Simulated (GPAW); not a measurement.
# Identify the compound from its spectrum

Method: GPAW, PBE, RPA, without spin-orbit coupling, line width 0.15 eV (Lorentzian); metals get a typed carrier damping. The response is along the first axis of the cell.

```json
{"E (eV)": "0.50", "Im ε": "10.95"}
{"E (eV)": "0.75", "Im ε": "6.52"}
{"E (eV)": "1.00", "Im ε": "5.99"}
{"E (eV)": "1.25", "Im ε": "6.81"}
{"E (eV)": "1.50", "Im ε": "8.19"}
{"E (eV)": "1.75", "Im ε": "8.31"}
{"E (eV)": "2.00", "Im ε": "8.55"}
{"E (eV)": "2.25", "Im ε": "9.12"}
{"E (eV)": "2.50", "Im ε": "12.03"}
{"E (eV)": "2.75", "Im ε": "13.61"}
{"E (eV)": "3.00", "Im ε": "14.54"}
{"E (eV)": "3.25", "Im ε": "15.90"}
{"E (eV)": "3.50", "Im ε": "15.88"}
{"E (eV)": "3.75", "Im ε": "14.93"}
{"E (eV)": "4.00", "Im ε": "15.59"}
{"E (eV)": "4.25", "Im ε": "16.27"}
{"E (eV)": "4.50", "Im ε": "15.51"}
{"E (eV)": "4.75", "Im ε": "14.37"}
{"E (eV)": "5.00", "Im ε": "13.12"}
{"E (eV)": "5.25", "Im ε": "11.49"}
{"E (eV)": "5.50", "Im ε": "10.79"}
{"E (eV)": "5.75", "Im ε": "9.79"}
{"E (eV)": "6.00", "Im ε": "8.81"}
{"E (eV)": "6.25", "Im ε": "9.21"}
{"E (eV)": "6.50", "Im ε": "9.83"}
{"E (eV)": "6.75", "Im ε": "11.76"}
{"E (eV)": "7.00", "Im ε": "12.22"}
{"E (eV)": "7.25", "Im ε": "12.30"}
{"E (eV)": "7.50", "Im ε": "11.12"}
{"E (eV)": "7.75", "Im ε": "10.88"}
{"E (eV)": "8.00", "Im ε": "11.36"}
{"E (eV)": "8.25", "Im ε": "11.77"}
{"E (eV)": "8.50", "Im ε": "9.90"}
{"E (eV)": "8.75", "Im ε": "8.71"}
{"E (eV)": "9.00", "Im ε": "7.83"}
{"E (eV)": "9.25", "Im ε": "6.80"}
{"E (eV)": "9.50", "Im ε": "6.49"}
```

Problem. All candidates were run at this level. Which one is shown?
A. WC (P-6m2)
B. Be2C (Fm-3m)
C. HfC (Fm-3m)

Solution. A. WC (P-6m2): a metal, with a Drude term, main peak of the conductivity above 1 eV at 8.24 eV. The others: Be2C (Fm-3m), ε∞ = 6.64 along the first axis, strongest peak along the first axis at 7.31 eV; HfC (Fm-3m), a metal, with a Drude term, main peak of the conductivity above 1 eV at 8.97 eV.

Measured cost of this study's runs, whether or not they are used above (GPAW, PBE, cutoff 500 eV), on shared hosts:

| run | formula | atoms | k-mesh | local-field cutoff | hardware | wall time |
| --- | --- | --- | --- | --- | --- | --- |
| SCF | WC | 2 | 9×9×8 | – | 1 thread of AMD EPYC 9R14 (Zen 4) | 5.1 s |
| states at fixed density | WC | 2 | 21×21×18 | – | 1 thread of AMD EPYC 9R14 (Zen 4) | 42 s |
| dielectric function | WC | 2 | 21×21×18 | 50 eV | 1 thread of AMD EPYC 9R14 (Zen 4) | 12 s |
| SCF | Be2C | 3 | 9×9×9 | – | 1 thread of Arm Neoverse V2 | 3.8 s |
| states at fixed density | Be2C | 3 | 12×12×12 | – | 1 thread of Arm Neoverse V2 | 11 s |
| dielectric function | Be2C | 3 | 12×12×12 | 60 eV | 1 thread of Arm Neoverse V2 | 2.7 s |
| SCF | HfC | 2 | 8×8×8 | – | 1 thread of AMD EPYC 9R14 (Zen 4) | 6.5 s |
| states at fixed density | HfC | 2 | 19×19×19 | – | 1 thread of AMD EPYC 9R14 (Zen 4) | 38 s |
| dielectric function | HfC | 2 | 19×19×19 | 50 eV | 1 thread of AMD EPYC 9R14 (Zen 4) | 14 s |

Each time is that of one step. Some steps read the files of earlier runs, which need not all be listed here.

[Logs are printed without paths, hosts, clocks, repeated set-up lines and the standing remarks that a program may print on its own settings, such as how far it seeks lower states.]
